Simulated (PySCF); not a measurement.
Gas-phase reaction: 3 Si + 3 H2 = c-Si3H6

Method: PySCF energies plus ideal-gas RRHO corrections (1 bar). † marks an energy on the PBE0/def2-TZVP geometry and frequencies. MP2 freezes the core. Open shells (unrestricted): Si (multiplicity 3); the rest are closed-shell singlets. Spin-orbit splitting is ignored; it lowers the true energy and changes the entropy of Si. B3LYP is the form with VWN-RPA correlation. c-Si3H6: computed as isolated molecules; such fragments, hydroxides, amides, oligomers or adducts are transient or little studied in the gas. MP2 isn't extrapolated to the basis-set limit.

| level | ΔH°(298 K), kJ |
|---|---|
| B3LYP/def2-TZVP† | -1058 |
| M06-2X/def2-TZVP† | ? |
| MP2/def2-SVP† | -1027 |
| LDA/def2-TZVP† | ? |
| ωB97M-V/def2-TZVP† | -1117 |

Question: Complete the blanks.

Answer: 
- M06-2X/def2-TZVP†, ΔH°(298 K), kJ: -1102
- LDA/def2-TZVP†, ΔH°(298 K), kJ: -1334
